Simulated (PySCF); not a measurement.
Gas-phase reaction: Al(OH)3 + Al2H6 = 3 AlOH + 6 H

Method: PySCF energies plus ideal-gas RRHO corrections (1 bar). S°(298 K) at PBE0/def2-TZVP differs from the NASA 1993 table for AlOH (+24 J/mol/K); whether the harmonic model or the table's entry is off was not settled. † marks an energy on the PBE0/def2-TZVP geometry and frequencies; other levels use their own. MP2 and CCSD(T) freeze the core. Open shells (unrestricted): H (multiplicity 2); the rest are closed-shell singlets. Al(OH)3, Al2H6: computed as isolated molecules; such fragments, hydroxides, amides, oligomers or adducts are transient or little studied in the gas. MP2 isn't extrapolated to the basis-set limit; its ΔH°(298 K) is 1530.0 kJ in def2-SVP and 1590.7 kJ in def2-TZVPP. CCSD(T) isn't extrapolated to the basis-set limit; its ΔH°(298 K) is 1566.5 kJ in def2-SVP and 1634.7 kJ in def2-TZVPP. The harmonic model lacks anharmonicity and excited electronic states, which grow with temperature; levels with a mode under 35 cm⁻¹ are left out. Soft modes under 120 cm⁻¹ make the harmonic entropy rough for AlOH.

ΔH° and ΔS° at 298 K: BLYP/def2-TZVP† 1558 kJ, 831 J/K; CCSD(T)/def2-SVP† 1567 kJ, 831 J/K; MP2/def2-SVP† 1530 kJ, 831 J/K; PBE/def2-SVP 1555 kJ, 785 J/K; PBE0/def2-TZVP 1596 kJ, 831 J/K; ωB97X-V/def2-TZVP† 1662 kJ, 831 J/K.

### Question
With the heat capacities included, give log10 K (1 bar) at 600, 800, 1000, 1200, 1800 K from BLYP/def2-TZVP†, CCSD(T)/def2-SVP†, MP2/def2-SVP†, PBE/def2-SVP, PBE0/def2-TZVP, ωB97X-V/def2-TZVP†.

### Answer
| T (K) | BLYP/def2-TZVP† | CCSD(T)/def2-SVP† | MP2/def2-SVP† | PBE/def2-SVP | PBE0/def2-TZVP | ωB97X-V/def2-TZVP† |
|---|---|---|---|---|---|---|
| 600 | -91.4 | -92.2 | -89.0 | -93.7 | -94.7 | -100.5 |
| 800 | -57.1 | -57.7 | -55.3 | -59.5 | -59.6 | -63.9 |
| 1000 | -36.4 | -36.9 | -35.0 | -38.9 | -38.4 | -41.9 |
| 1200 | -22.7 | -23.1 | -21.5 | -25.2 | -24.3 | -27.2 |
| 1800 | 0.2 | 0.0 | 1.1 | -2.4 | -0.9 | -2.8 |
